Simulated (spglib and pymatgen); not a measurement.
# Lu2Ni17 in P6₃/mmc

Space group P6₃/mmc (No. 194); a = b = 8.214 Å, c = 8.000 Å, α = β = 90.00°, γ = 120.00°

```
atom  site  symmetry       x       y       z
----  ----  --------  ------  ------  ------
Lu      2b      -6m2  0.0000  0.0000  0.2500
Lu      2d      -6m2  0.6667  0.3333  0.2500
Ni      4f       3m.  0.3333  0.6667  0.1019
Ni      6g     .2/m.  0.5000  0.5000  0.5000
Ni     12j       m..  0.0379  0.3658  0.2500
Ni     12k       .m.  0.3307  0.1654  0.0193
```

Problem. What layers does a cut along (100) meet, and what is the surface unit cell?

Solution. Surface mesh 8.000 Å × 8.214 Å, angle 90.0°, area 65.72 Å². The stacking repeats (up to a lateral shift) every 7.114 Å. Layers (atoms within 0.1 Å grouped), per mesh:

| layer | height (Å) | atoms | gap to next (Å) |
|---|---|---|---|
| 1 | 0.02 | Ni6 Lu | 0.25 |
| 2 | 0.27 | Ni2 | 0.95 |
| 3 | 1.22 | Ni4 | 0.95 |
| 4 | 2.18 | Ni2 | 0.25 |
| 5 | 2.43 | Lu Ni6 | 1.18 |
| 6 | 3.60 | Ni4 | 0.91 |
| 7 | 4.51 | Ni2 | 0.27 |
| 8 | 4.78 | Lu2 Ni2 | 0.27 |
| 9 | 5.05 | Ni2 | 0.91 |
| 10 | 5.96 | Ni4 | 1.18 |

Coordinates from mp-1202260 of the Materials Project (computed, not measured). Worked out with spglib and pymatgen to 0.01 Å.
